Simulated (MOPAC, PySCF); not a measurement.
A family of related molecules: binary hydrides. Gas-phase values, no solvent. Strings in code marks are SMILES.

Quantity: vertical ionisation energy (energy after one electron is removed minus that of the parent at the parent's geometry), in eV.

Level 1: PBE-D3(BJ)/def2-TZVP // PBE0-D3(BJ)/def2-TZVP (PySCF)
Level 2: minus the HOMO energy of AM1 // PBE0-D3(BJ)/def2-TZVP (MOPAC)
Level 3: minus the HOMO energy of PM6 // PBE0-D3(BJ)/def2-TZVP (MOPAC)
Level 4: minus the HOMO energy of TPSSh-D3(BJ)/def2-TZVP // PBE0-D3(BJ)/def2-TZVP (PySCF)

```tsv
species	level 1	level 2	level 3	level 4
`N`	10.86	10.58	10.15	6.70
`O`	12.69	12.45	11.83	7.85
`[BiH3]`	9.95	10.37	9.31	7.21
`[LiH]`	8.05	7.83	7.14	4.95
`[GeH4]`	11.90	11.53	12.15	9.08
`C`	13.95	13.42	13.64	10.24
`I`	10.52	10.89	10.20	7.33
`S`	10.35	9.49	9.44	6.81
`Br`	11.70	11.46	11.15	8.06
`B`	12.88	11.85	11.70	9.27
`[SbH3]`	9.85	9.47	9.30	7.03
`[NaH]`	7.36	7.17	6.47	4.62
```
